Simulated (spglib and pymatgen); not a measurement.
Ti$_{2}$Fe: cubic, a = 11.2205 Å, b = 11.2205 Å, c = 11.2205 Å, α = 90.00°, β = 90.00°, γ = 90.00°.

Task: Compute d for (313) and (100) and their interplanar angle.

Result: d(313) = 2.574 Å, d(100) = 11.221 Å, angle between normals 46.5°; both lie in the zone [0 3 -1].

Task: Give the spacings of the planes (122) and (-1 1 1) and the angle between them.

Result: d(122) = 3.740 Å, d(-1 1 1) = 6.478 Å, angle between normals 54.7°; both lie in the zone [0 -1 1].

Task: Compute d for (023) and (213) and their interplanar angle.

Result: d(023) = 3.112 Å, d(213) = 2.999 Å, angle between normals 35.4°; both lie in the zone [3 6 -4].

Coordinates from mp-1192216 of the Materials Project (computed, not measured). (spglib and pymatgen; tolerance 0.01 Å.)
